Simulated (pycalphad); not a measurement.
All values are pycalphad results on the COST 507 light-alloy database (1999) (1 atm), not direct measurements. No gas phase is included, though pure Al would boil below 2850 K. These are 1990s assessments: newer ones move some temperatures and phases. Amounts are mole fractions of atoms. Diffusion is slow at the low end, where real alloys seldom reach equilibrium.

**Question.** Give the equilibrium state of W-47.25Al (at.%) at 2850 K.

**Answer.** LIQUID, fraction 0.751, with 61.3 Al at.%; BCC_A2, fraction 0.249, with 5.0 Al at.%.

**Question.** Give the equilibrium state of W-47.25Al (at.%) at 950 K.

**Answer.** 
```
T = 950.00 K, P = 101325 Pa, N = 1 mol of atoms
G = -46564 J/mol, H = 11171 J/mol, S = 60.77 J/(mol K)  (SER reference)
chemical potentials (J/mol): W -42777, Al -50792
phase             fraction       x(W)      x(Al)
AL4W                0.5502     0.2000     0.8000
BCC_A2              0.4498     0.9281     0.0719
```

Database names, with the compositions (at.%) that they take in these runs: AL4W: Al 80 W 20. BCC_A2 is bcc.
